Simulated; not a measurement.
These are PBE (plane waves, PAW) values and carry that method's errors.

Input of a path-integral MD segment:

Input for a build of the program from before 0.2:
```yaml
crystal:
  lattice:
    - [11.44, 0.0, 0.0]
    - [0.0, 11.44, 0.0]
    - [0.0, 0.0, 11.44]
  atoms:
    - { symbol: Li, position_ang: [1.38928899, 4.52021069, 4.42644909] }
    - { symbol: Li, position_ang: [1.46988046, 1.73738955, 4.41906665] }
    - { symbol: S, position_ang: [-0.07486256, 0.2887167, 0.08884614] }
    - { symbol: Li, position_ang: [1.34785598, 1.73352121, 1.42964039] }
    - { symbol: Li, position_ang: [1.47267712, 4.54771583, 1.55070462] }
    - { symbol: S, position_ang: [0.00131093, 3.14127954, 2.95925877] }
    - { symbol: Li, position_ang: [4.15164406, 4.58724865, 1.5849724] }
    - { symbol: Li, position_ang: [4.25210279, 1.70566043, 1.44946137] }
    - { symbol: S, position_ang: [2.83599764, 0.3146443, 2.88288169] }
    - { symbol: Li, position_ang: [4.2729122, 1.74192027, 4.31601014] }
    - { symbol: Li, position_ang: [4.15474528, 4.67053691, 4.36390344] }
    - { symbol: S, position_ang: [2.7953254, 3.20209504, 0.00942295] }
    - { symbol: Li, position_ang: [1.31246156, 4.57387618, 10.08666898] }
    - { symbol: Li, position_ang: [1.33480628, 1.69484151, 10.04842656] }
    - { symbol: S, position_ang: [-0.03105593, 0.27552521, 5.87250526] }
    - { symbol: Li, position_ang: [1.35910099, 1.68336708, 7.43071308] }
    - { symbol: Li, position_ang: [1.38731776, 4.62977126, 7.30890755] }
    - { symbol: S, position_ang: [-0.12259002, 3.10281692, 8.67973988] }
    - { symbol: Li, position_ang: [4.19338344, 4.51782425, 7.25307027] }
    - { symbol: Li, position_ang: [4.25914594, 1.72236268, 7.19345434] }
    - { symbol: S, position_ang: [2.76961996, 0.24481869, 8.67051416] }
    - { symbol: Li, position_ang: [4.19451575, 1.77033312, 10.06994874] }
    - { symbol: Li, position_ang: [4.22675099, 4.5490386, 10.12348157] }
    - { symbol: S, position_ang: [2.76524389, 3.09078049, 5.80194259] }
    - { symbol: Li, position_ang: [1.45754183, 10.38115785, 4.39523417] }
    - { symbol: Li, position_ang: [1.36210849, 7.55099212, 4.44223625] }
    - { symbol: S, position_ang: [-0.0435767, 5.97408174, 0.1334622] }
    - { symbol: Li, position_ang: [1.40728903, 7.3727345, 1.62940567] }
    - { symbol: Li, position_ang: [1.37842988, 10.32087793, 1.57538301] }
    - { symbol: S, position_ang: [-0.00009889, 8.86696488, 3.02175034] }
    - { symbol: Li, position_ang: [4.29021889, 10.33620145, 1.40275858] }
    - { symbol: Li, position_ang: [4.14590329, 7.38528304, 1.40760234] }
    - { symbol: S, position_ang: [2.76582665, 6.02285981, 2.94802637] }
    - { symbol: Li, position_ang: [4.30559564, 7.48581022, 4.42500438] }
    - { symbol: Li, position_ang: [4.19027919, 10.30816453, 4.21923552] }
    - { symbol: S, position_ang: [2.69371581, 8.78502153, 0.00080622] }
    - { symbol: Li, position_ang: [1.37422113, 10.31475859, 10.11209084] }
    - { symbol: Li, position_ang: [1.26793601, 7.43639374, 10.13854962] }
    - { symbol: S, position_ang: [-0.00363533, 5.99938238, 5.94535024] }
    - { symbol: Li, position_ang: [1.4477916, 7.4688954, 7.339419] }
    - { symbol: Li, position_ang: [1.37490811, 10.32087226, 7.31073404] }
    - { symbol: S, position_ang: [-0.07792792, 8.91600604, 8.68435186] }
    - { symbol: Li, position_ang: [4.19173475, 10.33347495, 7.1693637] }
    - { symbol: Li, position_ang: [4.30263816, 7.43523994, 7.22931368] }
    - { symbol: S, position_ang: [2.85796739, 5.97866678, 8.60293725] }
    - { symbol: Li, position_ang: [4.23240691, 7.37361262, 10.02724334] }
    - { symbol: Li, position_ang: [4.18103416, 10.11115205, 10.01118532] }
    - { symbol: S, position_ang: [2.79618811, 8.78667412, 5.77648793] }
    - { symbol: Li, position_ang: [7.07011772, 4.65869136, 4.33583165] }
    - { symbol: Li, position_ang: [7.04278521, 1.76139913, 4.36074005] }
    - { symbol: S, position_ang: [5.66237682, 0.24286283, 0.06229217] }
    - { symbol: Li, position_ang: [7.08470097, 1.73730919, 1.38834742] }
    - { symbol: Li, position_ang: [7.06871226, 4.58758171, 1.46389703] }
    - { symbol: S, position_ang: [5.6184632, 3.16387019, 2.89471388] }
    - { symbol: Li, position_ang: [9.95465633, 4.60992482, 1.62600954] }
    - { symbol: Li, position_ang: [9.96209024, 1.70231258, 1.58297695] }
    - { symbol: S, position_ang: [8.51813148, 0.28125716, 2.91518088] }
    - { symbol: Li, position_ang: [9.93119548, 1.70407921, 4.38122203] }
    - { symbol: Li, position_ang: [9.94732315, 4.56246757, 4.38322608] }
    - { symbol: S, position_ang: [8.43970703, 3.17693573, 0.07441621] }
    - { symbol: Li, position_ang: [7.03106272, 4.58929802, 10.06530429] }
    - { symbol: Li, position_ang: [6.92449965, 1.60880492, 10.0022301] }
    - { symbol: S, position_ang: [5.66438871, 0.25563512, 5.71994485] }
    - { symbol: Li, position_ang: [7.17778653, 1.7345293, 7.1898074] }
    - { symbol: Li, position_ang: [7.10350233, 4.43369701, 7.15561288] }
    - { symbol: S, position_ang: [5.54051173, 3.09112156, 8.5945405] }
    - { symbol: Li, position_ang: [9.94284366, 4.47722804, 7.28017907] }
    - { symbol: Li, position_ang: [10.02148917, 1.6947166, 7.18732966] }
    - { symbol: S, position_ang: [8.44665682, 0.22992759, 8.64230342] }
    - { symbol: Li, position_ang: [9.86722582, 1.55152729, 10.0557597] }
    - { symbol: Li, position_ang: [9.90654816, 4.61044717, 10.08141307] }
    - { symbol: S, position_ang: [8.43744213, 3.16325222, 5.74701414] }
    - { symbol: Li, position_ang: [7.19669156, 10.32622477, 4.3534082] }
    - { symbol: Li, position_ang: [7.20140145, 7.3912491, 4.34445045] }
    - { symbol: S, position_ang: [5.55705627, 6.04547015, 0.09472268] }
    - { symbol: Li, position_ang: [7.12112396, 7.42409275, 1.57329808] }
    - { symbol: Li, position_ang: [7.10178684, 10.23533035, 1.51304951] }
    - { symbol: S, position_ang: [5.69119901, 8.82390774, 2.91070766] }
    - { symbol: Li, position_ang: [9.89413456, 10.29435726, 1.6087611] }
    - { symbol: Li, position_ang: [10.01765816, 7.43765765, 1.49634768] }
    - { symbol: S, position_ang: [8.65670459, 5.9872336, 2.93524605] }
    - { symbol: Li, position_ang: [10.10773091, 7.31795317, 4.43617955] }
    - { symbol: Li, position_ang: [10.07753759, 10.22887224, 4.55726982] }
    - { symbol: S, position_ang: [8.48119231, 8.83438044, 0.0652315] }
    - { symbol: Li, position_ang: [7.15797838, 10.23318573, 10.00855744] }
    - { symbol: Li, position_ang: [7.05489296, 7.39754226, 10.1177187] }
    - { symbol: S, position_ang: [5.69376039, 5.99542305, 5.87599438] }
    - { symbol: Li, position_ang: [7.18920699, 7.46476765, 7.2384035] }
    - { symbol: Li, position_ang: [7.15288554, 10.28879952, 7.22213274] }
    - { symbol: S, position_ang: [5.68814069, 8.85698252, 8.58863599] }
    - { symbol: Li, position_ang: [9.98396319, 10.24525527, 7.292597] }
    - { symbol: Li, position_ang: [9.99551596, 7.43284482, 7.31233354] }
    - { symbol: S, position_ang: [8.52322899, 5.99499973, 8.66631341] }
    - { symbol: Li, position_ang: [9.95715392, 7.46653104, 10.14339333] }
    - { symbol: Li, position_ang: [9.96325904, 10.25436967, 10.11826401] }
    - { symbol: S, position_ang: [8.55531071, 8.80573228, 5.74633201] }
kpoints:
  mp_grid: { grid: [1, 1, 1] }
basis:
  ecutwfc: 420
  ecutrho_ratio: 4
  xc_grid: 2
hamiltonian:
  xc: pbe
  pseudopotentials: { kind: paw }
scf:
  occupations: { method: fermi_dirac, width: 0.02 }
  n_bands: 210
  lower_state_search: "off"
md:
  timestep: 2.0
  n_steps: 105
  ensemble: nvt_langevin
  temperature: 100.0
  friction: 0.0144
  initial_velocities: maxwell_boltzmann
  seed: 748875
  beads: auto
  quantum_up_to: 480.0
output:
  stress: true
```

Lines of its output, one a step:

```
8 beads hold the quantum spread of springs up to 480 cm⁻¹ to 0.67 % (root mean square; 1.9 % at the most)
md step     0: t =     0.00 fs  T =    99.0 K  F+E_penalty+E_count = -42094.73161454 eV  E_kin = 1.227970 eV  of the centre of 8 beads  E_kin of the nuclei = 1.240896 eV  beads 0.0000 Å about it  conserved = -42084.57276624 eV  P_inst = 0.1082 GPa  (6 SCF iter…
md step     1: t =     2.00 fs  T =    97.6 K  F+E_penalty+E_count = -42094.67822044 eV  E_kin = 1.211618 eV  of the centre of 8 beads  E_kin of the nuclei = 1.280416 eV  beads 0.0159 Å about it  conserved = -42084.57165803 eV  P_inst = 0.1200 GPa  (48 SCF ite…
md step     2: t =     4.00 fs  T =    96.6 K  F+E_penalty+E_count = -42094.55821968 eV  E_kin = 1.198216 eV  of the centre of 8 beads  E_kin of the nuclei = 1.382893 eV  beads 0.0301 Å about it  conserved = -42084.57121571 eV  P_inst = 0.1509 GPa  (48 SCF ite…
md step     3: t =     6.00 fs  T =    94.7 K  F+E_penalty+E_count = -42094.40282529 eV  E_kin = 1.174714 eV  of the centre of 8 beads  E_kin of the nuclei = 1.525027 eV  beads 0.0426 Å about it  conserved = -42084.57095328 eV  P_inst = 0.1932 GPa  (48 SCF ite…
md step     4: t =     8.00 fs  T =    94.1 K  F+E_penalty+E_count = -42094.23426422 eV  E_kin = 1.167792 eV  of the centre of 8 beads  E_kin of the nuclei = 1.686969 eV  beads 0.0534 Å about it  conserved = -42084.57004571 eV  P_inst = 0.2396 GPa  (48 SCF ite…
md step     5: t =    10.00 fs  T =    93.9 K  F+E_penalty+E_count = -42094.07064282 eV  E_kin = 1.164899 eV  of the centre of 8 beads  E_kin of the nuclei = 1.850032 eV  beads 0.0623 Å about it  conserved = -42084.57017859 eV  P_inst = 0.2851 GPa  (48 SCF ite…
md step     6: t =    12.00 fs  T =    94.5 K  F+E_penalty+E_count = -42093.92434393 eV  E_kin = 1.172142 eV  of the centre of 8 beads  E_kin of the nuclei = 2.001261 eV  beads 0.0699 Å about it  conserved = -42084.56989761 eV  P_inst = 0.3258 GPa  (48 SCF ite…
md step     7: t =    14.00 fs  T =    96.6 K  F+E_penalty+E_count = -42093.80287251 eV  E_kin = 1.198430 eV  of the centre of 8 beads  E_kin of the nuclei = 2.135610 eV  beads 0.0760 Å about it  conserved = -42084.57022426 eV  P_inst = 0.3583 GPa  (48 SCF ite…
md step     8: t =    16.00 fs  T =    96.3 K  F+E_penalty+E_count = -42093.70013254 eV  E_kin = 1.194799 eV  of the centre of 8 beads  E_kin of the nuclei = 2.256604 eV  beads 0.0811 Å about it  conserved = -42084.57094669 eV  P_inst = 0.3857 GPa  (48 SCF ite…
md step     9: t =    18.00 fs  T =    96.8 K  F+E_penalty+E_count = -42093.60838314 eV  E_kin = 1.201492 eV  of the centre of 8 beads  E_kin of the nuclei = 2.363982 eV  beads 0.0856 Å about it  conserved = -42084.57138283 eV  P_inst = 0.4120 GPa  (48 SCF ite…
md step    10: t =    20.00 fs  T =    99.5 K  F+E_penalty+E_count = -42093.53010767 eV  E_kin = 1.234971 eV  of the centre of 8 beads  E_kin of the nuclei = 2.456726 eV  beads 0.0894 Å about it  conserved = -42084.57167268 eV  P_inst = 0.4359 GPa  (48 SCF ite…
md step    11: t =    22.00 fs  T =   101.5 K  F+E_penalty+E_count = -42093.47260041 eV  E_kin = 1.259918 eV  of the centre of 8 beads  E_kin of the nuclei = 2.527083 eV  beads 0.0922 Å about it  conserved = -42084.57097132 eV  P_inst = 0.4538 GPa  (48 SCF ite…
md step    12: t =    24.00 fs  T =   102.9 K  F+E_penalty+E_count = -42093.42825408 eV  E_kin = 1.277149 eV  of the centre of 8 beads  E_kin of the nuclei = 2.576075 eV  beads 0.0941 Å about it  conserved = -42084.57140054 eV  P_inst = 0.4686 GPa  (48 SCF ite…
md step    13: t =    26.00 fs  T =    99.4 K  F+E_penalty+E_count = -42093.39318415 eV  E_kin = 1.233090 eV  of the centre of 8 beads  E_kin of the nuclei = 2.607850 eV  beads 0.0953 Å about it  conserved = -42084.57164091 eV  P_inst = 0.4801 GPa  (48 SCF ite…
md step    14: t =    28.00 fs  T =    98.0 K  F+E_penalty+E_count = -42093.36814236 eV  E_kin = 1.215734 eV  of the centre of 8 beads  E_kin of the nuclei = 2.623755 eV  beads 0.0959 Å about it  conserved = -42084.57283688 eV  P_inst = 0.4869 GPa  (48 SCF ite…
md step    15: t =    30.00 fs  T =    98.0 K  F+E_penalty+E_count = -42093.33945623 eV  E_kin = 1.215693 eV  of the centre of 8 beads  E_kin of the nuclei = 2.636429 eV  beads 0.0964 Å about it  conserved = -42084.57248995 eV  P_inst = 0.4934 GPa  (48 SCF ite…
md step    16: t =    32.00 fs  T =    96.1 K  F+E_penalty+E_count = -42093.30855521 eV  E_kin = 1.192901 eV  of the centre of 8 beads  E_kin of the nuclei = 2.645994 eV  beads 0.0964 Å about it  conserved = -42084.57238854 eV  P_inst = 0.4996 GPa  (48 SCF ite…
md step    17: t =    34.00 fs  T =    91.2 K  F+E_penalty+E_count = -42093.28238316 eV  E_kin = 1.132212 eV  of the centre of 8 beads  E_kin of the nuclei = 2.652454 eV  beads 0.0964 Å about it  conserved = -42084.57239619 eV  P_inst = 0.5042 GPa  (48 SCF ite…
md step    18: t =    36.00 fs  T =    92.0 K  F+E_penalty+E_count = -42093.26067235 eV  E_kin = 1.141920 eV  of the centre of 8 beads  E_kin of the nuclei = 2.660138 eV  beads 0.0964 Å about it  conserved = -42084.57226117 eV  P_inst = 0.5081 GPa  (48 SCF ite…
md step    19: t =    38.00 fs  T =    91.0 K  F+E_penalty+E_count = -42093.24809689 eV  E_kin = 1.128938 eV  of the centre of 8 beads  E_kin of the nuclei = 2.659762 eV  beads 0.0962 Å about it  conserved = -42084.57208435 eV  P_inst = 0.5095 GPa  (48 SCF ite…
md step    20: t =    40.00 fs  T =    93.0 K  F+E_penalty+E_count = -42093.24776648 eV  E_kin = 1.153973 eV  of the centre of 8 beads  E_kin of the nuclei = 2.650653 eV  beads 0.0958 Å about it  conserved = -42084.57191236 eV  P_inst = 0.5075 GPa  (48 SCF ite…
md step    21: t =    42.00 fs  T =    92.4 K  F+E_penalty+E_count = -42093.24865893 eV  E_kin = 1.146391 eV  of the centre of 8 beads  E_kin of the nuclei = 2.650278 eV  beads 0.0959 Å about it  conserved = -42084.57133328 eV  P_inst = 0.5078 GPa  (48 SCF ite…
md step    22: t =    44.00 fs  T =    96.7 K  F+E_penalty+E_count = -42093.26122198 eV  E_kin = 1.200188 eV  of the centre of 8 beads  E_kin of the nuclei = 2.649051 eV  beads 0.0962 Å about it  conserved = -42084.57198110 eV  P_inst = 0.5078 GPa  (48 SCF ite…
md step    23: t =    46.00 fs  T =    95.5 K  F+E_penalty+E_count = -42093.27741872 eV  E_kin = 1.185081 eV  of the centre of 8 beads  E_kin of the nuclei = 2.653705 eV  beads 0.0965 Å about it  conserved = -42084.57193578 eV  P_inst = 0.5078 GPa  (48 SCF ite…
md step    24: t =    48.00 fs  T =    97.2 K  F+E_penalty+E_count = -42093.29119783 eV  E_kin = 1.206317 eV  of the centre of 8 beads  E_kin of the nuclei = 2.666775 eV  beads 0.0970 Å about it  conserved = -42084.57202640 eV  P_inst = 0.5085 GPa  (48 SCF ite…
md step    25: t =    50.00 fs  T =    96.4 K  F+E_penalty+E_count = -42093.30745686 eV  E_kin = 1.196676 eV  of the centre of 8 beads  E_kin of the nuclei = 2.678153 eV  beads 0.0975 Å about it  conserved = -42084.57169849 eV  P_inst = 0.5079 GPa  (48 SCF ite…
md step    26: t =    52.00 fs  T =    99.4 K  F+E_penalty+E_count = -42093.33688728 eV  E_kin = 1.233110 eV  of the centre of 8 beads  E_kin of the nuclei = 2.677580 eV  beads 0.0976 Å about it  conserved = -42084.57208847 eV  P_inst = 0.5039 GPa  (48 SCF ite…
md step    27: t =    54.00 fs  T =   101.9 K  F+E_penalty+E_count = -42093.38687652 eV  E_kin = 1.264133 eV  of the centre of 8 beads  E_kin of the nuclei = 2.662207 eV  beads 0.0976 Å about it  conserved = -42084.57179316 eV  P_inst = 0.4957 GPa  (48 SCF ite…
md step    28: t =    56.00 fs  T =   107.5 K  F+E_penalty+E_count = -42093.44357491 eV  E_kin = 1.333956 eV  of the centre of 8 beads  E_kin of the nuclei = 2.641624 eV  beads 0.0975 Å about it  conserved = -42084.57232832 eV  P_inst = 0.4852 GPa  (48 SCF ite…
md step    29: t =    58.00 fs  T =   108.6 K  F+E_penalty+E_count = -42093.48749520 eV  E_kin = 1.347883 eV  of the centre of 8 beads  E_kin of the nuclei = 2.624978 eV  beads 0.0975 Å about it  conserved = -42084.57181258 eV  P_inst = 0.4767 GPa  (48 SCF ite…
md step    30: t =    60.00 fs  T =   110.9 K  F+E_penalty+E_count = -42093.51640641 eV  E_kin = 1.376473 eV  of the centre of 8 beads  E_kin of the nuclei = 2.617692 eV  beads 0.0976 Å about it  conserved = -42084.57231912 eV  P_inst = 0.4719 GPa  (48 SCF ite…
md step    31: t =    62.00 fs  T =   110.1 K  F+E_penalty+E_count = -42093.52964178 eV  E_kin = 1.366073 eV  of the centre of 8 beads  E_kin of the nuclei = 2.626219 eV  beads 0.0983 Å about it  conserved = -42084.57327255 eV  P_inst = 0.4707 GPa  (48 SCF ite…
md step    32: t =    64.00 fs  T =   110.4 K  F+E_penalty+E_count = -42093.53115418 eV  E_kin = 1.370228 eV  of the centre of 8 beads  E_kin of the nuclei = 2.640779 eV  beads 0.0991 Å about it  conserved = -42084.57249459 eV  P_inst = 0.4729 GPa  (48 SCF ite…
md step    33: t =    66.00 fs  T =   108.6 K  F+E_penalty+E_count = -42093.53178823 eV  E_kin = 1.348223 eV  of the centre of 8 beads  E_kin of the nuclei = 2.644556 eV  beads 0.0991 Å about it  conserved = -42084.57240195 eV  P_inst = 0.4740 GPa  (48 SCF ite…
md step    34: t =
```
